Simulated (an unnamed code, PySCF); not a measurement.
This triplet lies 0.64 eV below the relaxed singlet at the level frozen-core CCSD(T)/cc-pVTZ // B3LYP-D3(BJ)/def2-TZVP (unnamed code).

B3LYP has the VWN-RPA correlation part, as in Gaussian. 

Calculation: B3LYP-D3(BJ)/def2-TZVP run with PySCF.

```python
import json, numpy as np
from pyscf import gto, dft
from fastk import lowrank_exchange
atoms = """
C     -1.608184    -0.196446    -0.054155
C     -0.196697     0.027783    -0.314233
Si     1.565468     0.198391     0.011057
H     -2.018935     0.545102     0.645251
H     -1.791884    -1.188500     0.381544
H     -2.204715    -0.134739    -0.972943
H      1.837686     1.316798     0.954314
H      2.286509     0.475779    -1.254681
H      2.130754    -1.044170     0.603846
"""
def scf(charge, spin, dm0=None):
    mol = gto.M(atom=atoms, basis='def2-tzvp', ecp={}, charge=charge, spin=spin, verbose=4, max_memory=1680)
    mf = dft.KS(mol, xc='b3lyp').density_fit(auxbasis="def2-universal-jkfit")
    mf.disp = 'd3bj'
    mf.grids.level = 3
    mf.conv_tol = 1e-8
    mf.max_cycle = 60
    mf.kernel(dm0)
    if not mf.converged:
        mf = mf.newton().run(mf.mo_coeff, mf.mo_occ).undo_soscf()
    return mf
mf = scf(0, 2)
lowrank_exchange(mf)  # same exchange matrices as the stock routine, built faster for response steps
mo, _, stable, _ = mf.stability(return_status=True)
if not stable:
    mf.kernel(mf.make_rdm1(mo, mf.mo_occ))
e, occ = np.ravel(mf.mo_energy), np.ravel(mf.mo_occ)
ev = 27.211386245988
occupied, empty = np.sort(e[occ > 0]) * ev, np.sort(e[occ == 0]) * ev
print("highest occupied levels (eV):", np.round(occupied[-6:], 3))
print("lowest empty levels (eV):", np.round(empty[:6], 3))
res = dict(converged=bool(mf.converged), energy=mf.e_tot, dispersion=float(mf.get_dispersion()) if mf.do_disp() else 0.0, nlc=bool(mf.do_nlc()), nao=mf.mol.nao, cycles=mf.cycles,
           occupied=occupied[-8:].tolist(), empty=empty[:8].tolist(), dipole=mf.dip_moment().tolist(), s2=float(mf.spin_square()[0]),
           mulliken=mf.mulliken_pop(verbose=3)[1].tolist(), meta_lowdin=mf.mulliken_meta(verbose=3)[1].tolist())
res["spin_pop"] = mf.mulliken_spin_pop(verbose=3)[1].tolist()
json.dump(res, open("result.json", "w"))
```

Output (fastk is a local helper that only speeds up exchange builds; the second block of atomic charges is the meta-Löwdin one):

```
nuclear repulsion = 94.3109794730492
number of shells = 59
number of NR pGTOs = 203
number of NR cGTOs = 135
basis = def2-tzvp
ecp = {}

******** <class 'pyscf.df.df_jk.DFUKS'> ********
method = DFUKS
initial guess = minao
damping factor = 0
level_shift factor = 0
DIIS = <class 'pyscf.scf.diis.CDIIS'>
diis_start_cycle = 1
diis_space = 8
diis_damp = 0
SCF conv_tol = 1e-08
SCF conv_tol_grad = None
SCF max_cycles = 60
direct_scf = False
number electrons alpha = 17  beta = 15
XC library pyscf.dft.libxc version 7.1.2
    S. Lehtola, C. Steigemann, M. J. T. Oliveira, and M. A. L. Marques,  SoftwareX 7, 1–5 (2018)
XC functionals = b3lyp
    P. J. Stephens, F. J. Devlin, C. F. Chabalowski, and M. J. Frisch,  J. Phys. Chem. 98, 11623 (1994)
radial grids:
    Treutler-Ahlrichs [JCP 102, 346 (1995); DOI:10.1063/1.469408] (M4) radial grids

becke partition: Becke, JCP 88, 2547 (1988); DOI:10.1063/1.454033
grids dens level: 3
symmetrized grids: False
small_rho_cutoff = 0
tot grids = 106264
******** <class 'pyscf.df.df.DF'> ********
auxbasis = def2-universal-jkfit
Calc dispersion correction with DFTD3.
Parameters: xc=b3lyp, version=d3bj, atm=False
init E= -369.196261502292
  alpha nocc = 17  HOMO = -0.188991042933679  LUMO = -0.00511353055225018
  beta  nocc = 15  HOMO = -0.374979558435111  LUMO = -0.194136989090224

WARN: HOMO -0.188991042933679 >= LUMO -0.194136989090224

cycle= 1 E= -369.240245548368  delta_E= -0.044  |g|= 0.191  |ddm|= 1.53
  alpha nocc = 17  HOMO = -0.185867695271554  LUMO = 0.037754326886748
  beta  nocc = 15  HOMO = -0.328171434272591  LUMO = -0.0592329357527595
  HOMO = -0.185867695272  LUMO = -0.0592329357528  gap/eV = 3.44591
cycle= 2 E= -369.244565486278  delta_E= -0.00432  |g|= 0.186  |ddm|= 0.262
  alpha nocc = 17  HOMO = -0.223061056765848  LUMO = 0.0291842355449082
  beta  nocc = 15  HOMO = -0.336897793020334  LUMO = -0.0889355834793249
  HOMO = -0.223061056766  LUMO = -0.0889355834793  gap/eV = 3.64974
cycle= 3 E= -369.262302075082  delta_E= -0.0177  |g|= 0.0324  |ddm|= 0.163
  alpha nocc = 17  HOMO = -0.219689268231018  LUMO = 0.0291673681638465
  beta  nocc = 15  HOMO = -0.344594652986004  LUMO = -0.0801631625912983
  HOMO = -0.219689268231  LUMO = -0.0801631625913  gap/eV = 3.79670
cycle= 4 E= -369.262990496021  delta_E= -0.000688  |g|= 0.00976  |ddm|= 0.0319
  alpha nocc = 17  HOMO = -0.222504716314599  LUMO = 0.0295770378373703
  beta  nocc = 15  HOMO = -0.342895469678601  LUMO = -0.0807349738247809
  HOMO = -0.222504716315  LUMO = -0.0807349738248  gap/eV = 3.85775
cycle= 5 E= -369.263051016745  delta_E= -6.05e-05  |g|= 0.00534  |ddm|= 0.0151
  alpha nocc = 17  HOMO = -0.221665630078795  LUMO = 0.029632848137023
  beta  nocc = 15  HOMO = -0.342766603336678  LUMO = -0.0794878949470992
  HOMO = -0.221665630079  LUMO = -0.0794878949471  gap/eV = 3.86885
cycle= 6 E= -369.263066381305  delta_E= -1.54e-05  |g|= 0.000987  |ddm|= 0.004
  alpha nocc = 17  HOMO = -0.221926325024645  LUMO = 0.0295654130460223
  beta  nocc = 15  HOMO = -0.342984603557473  LUMO = -0.0795982054089994
  HOMO = -0.221926325025  LUMO = -0.079598205409  gap/eV = 3.87295
cycle= 7 E= -369.263067131203  delta_E= -7.5e-07  |g|= 0.000426  |ddm|= 0.0019
  alpha nocc = 17  HOMO = -0.221837189302945  LUMO = 0.0296003328312642
  beta  nocc = 15  HOMO = -0.342921963688851  LUMO = -0.0795006240377902
  HOMO = -0.221837189303  LUMO = -0.0795006240378  gap/eV = 3.87318
cycle= 8 E= -369.263067240356  delta_E= -1.09e-07  |g|= 8.12e-05  |ddm|= 0.000531
  alpha nocc = 17  HOMO = -0.221849066706422  LUMO = 0.0295949552972456
  beta  nocc = 15  HOMO = -0.342947688021171  LUMO = -0.0795145740528204
  HOMO = -0.221849066706  LUMO = -0.0795145740528  gap/eV = 3.87312
cycle= 9 E= -369.263067246512  delta_E= -6.16e-09  |g|= 1.82e-05  |ddm|= 0.000129
  alpha nocc = 17  HOMO = -0.221851192081025  LUMO = 0.02959500480294
  beta  nocc = 15  HOMO = -0.342942156664994  LUMO = -0.0795173303911503
  HOMO = -0.221851192081  LUMO = -0.0795173303912  gap/eV = 3.87310
Extra cycle  E= -369.263067246867  delta_E= -3.55e-10  |g|= 9.86e-06  |ddm|= 3.09e-05
converged SCF energy = -369.263067246867  <S^2> = 2.0090141  2S+1 = 3.0060034
uhf_internal: lowest eigs of H = [0.3982457  0.40433697 0.41938689]
<class 'pyscf.df.df_jk.DFUKS'> wavefunction is stable in the internal stability analysis
highest occupied levels (eV): [-9.633 -9.599 -9.35  -9.332 -6.175 -6.037]
lowest empty levels (eV): [-2.164 -2.071  0.716  0.805  1.009  1.203]
Calc dispersion correction with DFTD3.
Parameters: xc=b3lyp, version=d3bj, atm=False
Dipole moment(X, Y, Z, Debye): -1.28710, -0.20814,  0.26040
 ** Mulliken atomic charges   ( Nelec_alpha | Nelec_beta ) **
charge of  0C =     -0.32707  (     3.11275      3.21432 )
charge of  1C =     -0.14867  (     3.95309      2.19558 )
charge of  2Si =      0.25270  (     6.88324      6.86406 )
charge of  3H =      0.12948  (     0.46844      0.40209 )
charge of  4H =      0.12945  (     0.46850      0.40205 )
charge of  5H =      0.13426  (     0.45933      0.40642 )
charge of  6H =     -0.05828  (     0.55659      0.50170 )
charge of  7H =     -0.05347  (     0.54126      0.51222 )
charge of  8H =     -0.05839  (     0.55681      0.50157 )
 ** Mulliken pop alpha/beta on meta-lowdin orthogonal AOs **
 ** Mulliken atomic charges   ( Nelec_alpha | Nelec_beta ) **
charge of  0C =     -0.32119  (     3.12081      3.20037 )
charge of  1C =     -0.25938  (     4.01992      2.23946 )
charge of  2Si =      0.50569  (     6.72869      6.76562 )
charge of  3H =      0.12999  (     0.46567      0.40434 )
charge of  4H =      0.12997  (     0.46574      0.40429 )
charge of  5H =      0.13414  (     0.45728      0.40858 )
charge of  6H =     -0.10862  (     0.58604      0.52258 )
charge of  7H =     -0.10193  (     0.56964      0.53229 )
charge of  8H =     -0.10867  (     0.58620      0.52246 )
 ** Mulliken Spin Density (per atom)  **
spin density of  0 C =     -0.10156
spin density of  1 C =      1.75751
spin density of  2 Si =      0.01918
spin density of  3 H =      0.06635
spin density of  4 H =      0.06645
spin density of  5 H =      0.05291
spin density of  6 H =      0.05489
spin density of  7 H =      0.02904
spin density of  8 H =      0.05524
```

Cost: about 110 core-seconds (a rough figure).
